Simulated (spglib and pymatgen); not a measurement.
Space group Cmcm (No. 63); a = 4.539 Å, b = 15.190 Å, c = 11.535 Å, α = β = γ = 90.00°

| atom | site | symmetry | x | y | z |
|---|---|---|---|---|---|
| Ba | 4c | m2m | 0.0000 | 0.2438 | 0.7500 |
| Y | 4a | 2/m.. | 0.0000 | 0.0000 | 0.0000 |
| Ag | 4c | m2m | 0.0000 | 0.4687 | 0.2500 |
| Te | 8f | m.. | 0.0000 | 0.3619 | 0.0507 |
| Te | 4c | m2m | 0.0000 | 0.0801 | 0.2500 |

Problem. Do the factor-group analysis of the Γ-point phonons.

Solution. Point group mmm, 12 atoms in the primitive cell, 36 modes. Γ = 5Ag + 4B1g + B2g + 5B3g + 2Au + 7B1u + 7B2u + 5B3u. Acoustic: B1u + B2u + B3u. IR active: 6B1u + 6B2u + 4B3u. Raman active: 5Ag + 4B1g + B2g + 5B3g. Silent: 2Au. (Labels as in phonopy's character tables, standard setting.)

Coordinates from mp-10337 of the Materials Project (computed, not measured). Worked out with spglib and pymatgen to 0.01 Å.
